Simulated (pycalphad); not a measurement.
All values are pycalphad results on the COST 507 light-alloy database (1999) (1 atm), not direct measurements. The data set is of 1999 and partly superseded. Amounts are mole fractions of atoms.

Q: Give the equilibrium state of Al-2.028Mn-4.344Fe (wt.%) at 575 K.

A: 
```
T = 575.00 K, P = 101325 Pa, N = 1 mol of atoms
G = -22343 J/mol, H = 3104 J/mol, S = 44.26 J/(mol K)  (SER reference)
chemical potentials (J/mol): Al -18841, Mn -129989, Fe -127489
phase             fraction      x(Al)      x(Mn)      x(Fe)
FCC_A1              0.7760     1.0000    1.3e-06   5.67e-07
AL6MN               0.2240     0.8571     0.0460     0.0969
```

Q: Give the equilibrium state of Al-2.028Mn-4.344Fe (wt.%) at 875 K.

A: FCC_A1, fraction 0.817, with 0.20 Mn, 0.02 Fe wt.%; AL6MN, fraction 0.131, with 11.2 Mn, 14.4 Fe wt.%; AL13FE4, fraction 0.052, with 3.9 Mn, 35.2 Fe wt.%.

Database names, with the compositions (at.%) that they take in these runs: AL13FE4: Al 76 Fe 21 Mn 1-3; AL6MN: Al 86 Fe 7-10 Mn 5-7. FCC_A1 is fcc.
